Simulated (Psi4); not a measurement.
ClO3Re (SMILES [O]=[Re](=[O])(=[O])[Cl]), singlet, geometry from GFN2-xTB (such geometries of metal compounds can be far from the true shape) (core potentials on Re). Base run: HF/def2-SVP (Psi4 1.11).

Psi4 was given this input:
```
memory 2 GB

molecule {
0 1
Re    0.16812656   -0.01347504   -0.11910118
O     1.15972568    1.26571270    0.26276853
O     0.90492451   -1.46700243    0.21226182
O    -0.32992847    0.06225496   -1.70391054
Cl   -1.55807447    0.12487682    1.10374294
}

set {
  basis def2-svp
}

energy('scf')
print_variables()
```

The base run was repeated with changes; each row names its change, and settings that it needs were set with it.

```tsv
change	E (Eh)	dipole (D)	core-seconds (rough)
base	-761.27385	2.08	3
functional = pbe0	-763.55966	1.78	6
functional = pbe	-763.63684	1.71	6
functional = m11	-763.69909	1.78	10
functional = x3lyp	___	___	6
functional = pw6b95	___	___	9
functional = m06-2x	-763.69763	1.77	9
functional = r2scan	-763.89304	1.69	10
functional = b97m-v	___	___	50
functional = bp86	___	___	6
functional = bhhlyp	-763.65160	1.93	6
functional = tpss	-764.04671	1.64	10
functional = revpbe	-763.92420	1.66	7
```

### Question
What belongs in the gaps?

### Answer

- functional = x3lyp, E (Eh): -763.82483
- functional = x3lyp, dipole (D): 1.85
- functional = pw6b95, E (Eh): -764.56568
- functional = pw6b95, dipole (D): 1.81
- functional = b97m-v, E (Eh): -763.76972
- functional = b97m-v, dipole (D): 1.70
- functional = bp86, E (Eh): -764.17360
- functional = bp86, dipole (D): 1.72

Totals shift with the method and basis; they matter in differences.
